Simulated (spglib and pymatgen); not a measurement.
Simulated powder pattern, Co Kα, λ = 1.79026 Å (kinematic, ideal powder, no thermal factors, no anomalous dispersion; the 14 strongest lines at most, above 1 %, up to 2θ = 90°):

```csv
2θ (°),I/Imax (%)
13.58,100
20.09,18
22.11,22
24.64,24
27.88,31
29.19,57
33.67,25
36.05,23
37.76,25
38.04,22
38.50,37
38.79,37
39.09,74
46.01,27
```

Pick the candidate that matches the pattern.
A) NaCaAsO4, Pnma (No. 62), a = 11.6332 Å, b = 6.7476 Å, c = 5.3176 Å, α = β = γ = 90.00°
B) NaCuPO4, P2₁2₁2₁ (No. 19), a = 4.8479 Å, b = 7.3116 Å, c = 9.8383 Å, α = β = γ = 90.00°
C) Na5Cu3(AsO4)4, P-1 (No. 2), a = 5.3616 Å, b = 8.6975 Å, c = 9.4683 Å, α = 63.20°, β = 89.13°, γ = 74.65°
D) TlCuAsO4, C2/c (No. 15), a = 7.0898 Å, b = 7.2737 Å, c = 18.5319 Å, α = γ = 90.00°, β = 94.01°

C, Na5Cu3(AsO4)4, P-1 (No. 2), a = 5.3616 Å, b = 8.6975 Å, c = 9.4683 Å, α = 63.20°, β = 89.13°, γ = 74.65°

Other candidates: TlCuAsO4, DFT-relaxed, Materials Project mp-541202; NaCaAsO4, DFT-relaxed, Materials Project mp-1193109; NaCuPO4, DFT-relaxed, Materials Project mp-581303.

The structure is the DFT-relaxed one (GGA, GGA+U or r2SCAN) of Materials Project entry mp-1193279. (spglib and pymatgen; tolerance 0.01 Å.)
